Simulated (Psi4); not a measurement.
Internal rotation in SMILES c1ccc2c(-c3cc4sccc4s3)cccc2c1 (C16H10S2). Scanned: dihedral C4–C5–C6–S13; all other coordinates were relaxed at GFN2-xTB. Points at φ and −φ are mirror images.

Geometry of the scan point at -100° (Å):
```
28

C     -3.5609    -1.7052     0.5799
C     -2.2441    -2.1897     0.5857
C     -1.1952    -1.3465     0.3475
C     -1.4137     0.0238     0.0945
C     -0.3498     0.9311    -0.1568
C      1.0383     0.4580    -0.1546
C      1.6961    -0.2120    -1.1404
C      3.0225    -0.5129    -0.7706
S      4.3545    -1.3095    -1.5303
C      5.3342    -1.0420    -0.1257
C      4.6916    -0.3829     0.8710
C      3.3647    -0.0782     0.5027
S      2.0337     0.7196     1.2646
C     -0.6162     2.2623    -0.3660
C     -1.9328     2.7408    -0.3659
C     -2.9759     1.8870    -0.1432
C     -2.7452     0.5161     0.0948
C     -3.8048    -0.3825     0.3406
H     -4.3779    -2.3862     0.7682
H     -2.0652    -3.2370     0.7805
H     -0.1822    -1.7215     0.3524
H      1.2514    -0.4683    -2.0844
H      6.3445    -1.3996    -0.1332
H      5.1353    -0.1276     1.8153
H      0.2009     2.9476    -0.5400
H     -2.1115     3.7912    -0.5422
H     -3.9939     2.2495    -0.1409
H     -4.8160    -0.0009     0.3370
```

Level of theory: PBE-D3(BJ)/def2-SVP // GFN2-xTB in Psi4.

Scanned values (°): -160, -140, -120, -100, -80, -60, -40, -20, 0, 20, 40, 60, 80, 100, 120, 140, 160, 180.

Task: Describe the profile: where are the wells and the tops?

Result: Lower than their neighbours: -140° (0.000 eV), -60° (0.023 eV), 60° (0.023 eV), 140° (0.000 eV). Higher than their neighbours: -100° (0.062 eV), 0° (0.176 eV), 100° (0.062 eV), 180° (0.176 eV). The whole profile spans 0.176 eV.
